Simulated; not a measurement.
Input (HF/3-21G): The .json file is the Basis Set Exchange's 3-21G.

Input for the program:
```yaml
crystal:
  periodic: [false, false, false]
  atoms:
    - {symbol: Zn, position_ang: [0.01425140, 0.02378741, -0.01969239]}
    - {symbol: F, position_ang: [0.72788053, 1.21492560, -1.00577541]}
    - {symbol: N, position_ang: [-0.72192800, -1.20499006, 0.99755028]}
    - {symbol: H, position_ang: [-1.07592573, -2.08318953, 0.67204898]}
    - {symbol: H, position_ang: [-0.84904506, -1.12983263, 1.98784943]}
basis:
  gaussian:
    orbitals: 3-21G.json
hamiltonian:
  xc: {name: HF}
phonons: {temperatures: {t_min: 298.15, t_max: 298.15, t_step: 100}}
```

Output:

```
Functional definition: HF
integrals: 0.01 GiB planned
557 factors; integrals over basis functions are off by at most 3.4e-4 eV
mean field: 0.11 GiB planned
mean field evaluation 1: about -52336.0244 eV, gradient 4.2e1 eV
mean field evaluation 2: about -52336.1091 eV, gradient 4.2e1 eV
mean field evaluation 4: about -52339.0868 eV, gradient 2.6e0 eV
mean field evaluation 8: about -52339.1244 eV, gradient 1.1e-1 eV
mean field -52339.12442242 eV, -1923.4273457911 hartree, gradient 8.6e-5 eV, S^2 0.000000; 0 other end points of the search recorded, 0 dependent functions left out
the calculation of the forces begins
reference -52339.12442242 eV, -1923.4273457911 hartree; 24, 24 occupied and 27, 27 virtual orbitals, 557 factors
these checks for a lower state are left out or cut short: stability, starts, cluster_reference, orbital_swaps, neighbouring_geometries, increment
integrals: 0.01 GiB planned
557 factors; integrals over basis functions are off by at most 3.4e-4 eV
mean field: 0.11 GiB planned
mean field evaluation 16: about -52339.1230 eV, gradient 9.8e-1 eV
mean field -52339.12435412 eV, -1923.4273432811 hartree, gradient 4.0e-6 eV, S^2 0.000000; 0 other end points of the search recorded, 0 dependent functions left out
the calculation of the forces begins
reference -52339.12435412 eV, -1923.4273432811 hartree; 24, 24 occupied and 27, 27 virtual orbitals, 557 factors
these checks for a lower state are left out or cut short: stability, starts, cluster_reference, orbital_swaps, neighbouring_geometries, increment
integrals: 0.01 GiB planned
557 factors; integrals over basis functions are off by at most 3.4e-4 eV
mean field: 0.11 GiB planned
mean field -52339.12435491 eV, -1923.4273433103 hartree, gradient 4.0e-6 eV, S^2 0.000000; 0 other end points of the search recorded, 0 dependent functions left out
the calculation of the forces begins
reference -52339.12435491 eV, -1923.4273433103 hartree; 24, 24 occupied and 27, 27 virtual orbitals, 557 factors
these checks for a lower state are left out or cut short: stability, starts, cluster_reference, orbital_swaps, neighbouring_geometries, increment
integrals: 0.01 GiB planned
557 factors; integrals over basis functions are off by at most 3.4e-4 eV
mean field: 0.11 GiB planned
mean field evaluation 32: about -52338.9927 eV, gradient 1.0e0 eV
mean field -52339.12438833 eV, -1923.4273445386 hartree, gradient 4.0e-6 eV, S^2 0.000000; 0 other end points of the search recorded, 0 dependent functions left out
the calculation of the forces begins
reference -52339.12438833 eV, -1923.4273445386 hartree; 24, 24 occupied and 27, 27 virtual orbitals, 557 factors
these checks for a lower state are left out or cut short: stability, starts, cluster_reference, orbital_swaps, neighbouring_geometries, increment
integrals: 0.01 GiB planned
557 factors; integrals over basis functions are off by at most 3.4e-4 eV
mean field: 0.11 GiB planned
mean field -52339.12438816 eV, -1923.4273445322 hartree, gradient 4.0e-6 eV, S^2 0.000000; 0 other end points of the search recorded, 0 dependent functions left out
the calculation of the forces begins
reference -52339.12438816 eV, -1923.4273445322 hartree; 24, 24 occupied and 27, 27 virtual orbitals, 557 factors
these checks for a lower state are left out or cut short: stability, starts, cluster_reference, orbital_swaps, neighbouring_geometries, increment
integrals: 0.01 GiB planned
557 factors; integrals over basis functions are off by at most 3.4e-4 eV
mean field: 0.11 GiB planned
mean field -52339.12427832 eV, -1923.4273404956 hartree, gradient 4.0e-6 eV, S^2 0.000000; 0 other end points of the search recorded, 0 dependent functions left out
the calculation of the forces begins
reference -52339.12427832 eV, -1923.4273404956 hartree; 24, 24 occupied and 27, 27 virtual orbitals, 557 factors
these checks for a lower state are left out or cut short: stability, starts, cluster_reference, orbital_swaps, neighbouring_geometries, increment
integrals: 0.01 GiB planned
557 factors; integrals over basis functions are off by at most 3.5e-4 eV
mean field: 0.11 GiB planned
mean field evaluation 64: about -52339.1243 eV, gradient 1.2e-6 eV
mean field -52339.12427741 eV, -1923.4273404621 hartree, gradient 4.0e-6 eV, S^2 0.000000; 0 other end points of the search recorded, 0 dependent functions left out
the calculation of the forces begins
reference -52339.12427741 eV, -1923.4273404621 hartree; 24, 24 occupied and 27, 27 virtual orbitals, 557 factors
these checks for a lower state are left out or cut short: stability, starts, cluster_reference, orbital_swaps, neighbouring_geometries, increment
integrals: 0.01 GiB planned
557 factors; integrals over basis functions are off by at most 3.5e-4 eV
mean field: 0.11 GiB planned
mean field -52339.12428439 eV, -1923.4273407188 hartree, gradient 4.0e-6 eV, S^2 0.000000; 0 other end points of the search recorded, 0 dependent functions left out
the calculation of the forces begins
reference -52339.12428439 eV, -1923.4273407188 hartree; 24, 24 occupied and 27, 27 virtual orbitals, 557 factors
these checks for a lower state are left out or cut short: stability, starts, cluster_reference, orbital_swaps, neighbouring_geometries, increment
integrals: 0.01 GiB planned
557 factors; integrals over basis functions are off by at most 3.4e-4 eV
mean field: 0.11 GiB planned
mean field -52339.12428535 eV, -1923.4273407541 hartree, gradient 4.0e-6 eV, S^2 0.000000; 0 other end points of the search recorded, 0 dependent functions left out
the calculation of the forces begins
reference -52339.12428535 eV, -1923.4273407541 hartree; 24, 24 occupied and 27, 27 virtual orbitals, 557 factors
these checks for a lower state are left out or cut short: stability, starts, cluster_reference, orbital_swaps, neighbouring_geometries, increment
integrals: 0.01 GiB planned
557 factors; integrals over basis functions are off by at most 3.4e-4 eV
mean field: 0.11 GiB planned
mean field evaluation 96: about -52339.1244 eV, gradient 4.0e-6 eV
mean field -52339.12440385 eV, -1923.4273451086 hartree, gradient 4.0e-6 eV, S^2 0.000000; 0 other end points of the search recorded, 0 dependent functions left out
the calculation of the forces begins
reference -52339.12440385 eV, -1923.4273451086 hartree; 24, 24 occupied and 27, 27 virtual orbitals, 557 factors
these checks for a lower state are left out or cut short: stability, starts, cluster_reference, orbital_swaps, neighbouring_geometries, increment
integrals: 0.01 GiB planned
557 factors; integrals over basis functions are off by at most 3.5e-4 eV
mean field: 0.11 GiB planned
mean field -52339.12440383 eV, -1923.4273451081 hartree, gradient 4.0e-6 eV, S^2 0.000000; 0 other end points of the search recorded, 0 dependent functions left out
the calculation of the forces begins
reference -52339.12440383 eV, -1923.4273451081 hartree; 24, 24 occupied and 27, 27 virtual orbitals, 557 factors
Total energy: -52339.12442242 eV, -1923.4273457911 hartree
Atom 0 at     0.014251     0.023787    -0.019692 Å, force    -0.000110    -0.000184     0.000153 eV/Å
Atom 1 at     0.727881     1.214926    -1.005775 Å, force     0.000015     0.000025    -0.000020 eV/Å
Atom 2 at    -0.721928    -1.204990     0.997550 Å, force     0.000028     0.000047    -0.000039 eV/Å
Atom 3 at    -1.075926    -2.083190     0.672049 Å, force     0.000035     0.000063    -0.000037 eV/Å
Atom 4 at    -0.849045    -1.129833     1.987849 Å, force     0.000032     0.000050    -0.000056 eV/Å
Dipole moment:    -0.232656    -0.388333     0.321481 e Å
Vibrations: 112.48 117.05 582.37 688.49 745.13 848.97 1771.74 3722.22 3806.29 cm⁻¹, zero-point energy 0.768376 eV
```

The blocks after the first are displaced geometries, from whose forces the wavenumbers follow.
